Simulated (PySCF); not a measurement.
Gas-phase reaction: In2O + H2O → 2 InH + O2

Method: PySCF energies (xtb for GFN2) plus ideal-gas RRHO corrections (1 bar). † marks an energy on the PBE0/def2-TZVP geometry and frequencies; other levels use their own. Open shells (unrestricted): O2 (multiplicity 3); the rest are closed-shell singlets. GFN2 has no spin-polarisation term. In: scalar-relativistic def2 core potential, no spin-orbit coupling. InH: computed as isolated molecules; such fragments, hydroxides, amides, oligomers or adducts are transient or little studied in the gas.

PBE0/def2-QZVP† gives ΔH°(298 K) = 641 kJ.

**Question.** What do PBE0/def2-SVP†, PBE/def2-SVP, GFN2-xTB give?

**Answer.** PBE0/def2-SVP†: 591 kJ; PBE/def2-SVP: 587 kJ; GFN2-xTB: 853 kJ. For scale, ΔH°(298 K) is 641 kJ at this level, 648 kJ at ωB97M-V/def2-TZVP†, and runs from 542 to 853 kJ over the 18 levels computed.
